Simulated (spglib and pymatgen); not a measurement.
## Ba2LaBiO6: one structure

An unreduced description of a crystal follows.

```cif
data_Ba2BiLaO6
_chemical_formula_sum 'Ba2 Bi1 La1 O6'
_space_group_name_H-M_alt 'P 1'
_space_group_IT_number 1
_cell_length_a 10.85266
_cell_length_b 6.31641
_cell_length_c 8.88436
_cell_angle_alpha 44.904
_cell_angle_beta 35.630
_cell_angle_gamma 73.492
loop_
_space_group_symop_operation_xyz
  'x, y, z'
loop_
_atom_site_label
_atom_site_type_symbol
_atom_site_fract_x
_atom_site_fract_y
_atom_site_fract_z
_atom_site_occupancy
Ba1 Ba 0.32811 0.34009 0.70647 1
Ba2 Ba 0.34343 0.34009 0.18841 1
Bi1 Bi 0.83577 0.34009 0.94744 1
La1 La 0.83577 0.34009 0.44744 1
O1 O 0.83792 0.81807 0.66646 1
O2 O 0.35994 0.86211 0.62242 1
O3 O 0.90749 0.34009 0.63909 1
O4 O 0.76405 0.34009 0.25579 1
O5 O 0.31160 0.81807 0.27246 1
O6 O 0.83362 0.86211 0.22842 1
```

Problem. Reduce this cell to its standard setting and name the space group.

Solution. Monoclinic, point group 2/m, Pearson symbol mS20; the primitive cell holds 10 atoms. Sites, in one of the equivalent choices of origin:

Space group C2/m (No. 12); a = 10.8527 Å, b = 6.2894 Å, c = 6.3225 Å, α = 90.00°, β = 125.06°, γ = 90.00°

| atom | site | symmetry | x | y | z |
|---|---|---|---|---|---|
| Ba | 4i | m | 0.2486 | 0.0000 | 0.2410 |
| La | 2c | 2/m | 0.5000 | 0.5000 | 0.5000 |
| Bi | 2b | 2/m | 0.0000 | 0.5000 | 0.0000 |
| O | 8j | 1 | 0.4602 | 0.2390 | 0.1970 |
| O | 4i | m | 0.2634 | 0.0000 | 0.6916 |

Structure: Materials Project mp-1078409, relaxed with DFT. By spglib and pymatgen, symprec 0.01 Å.
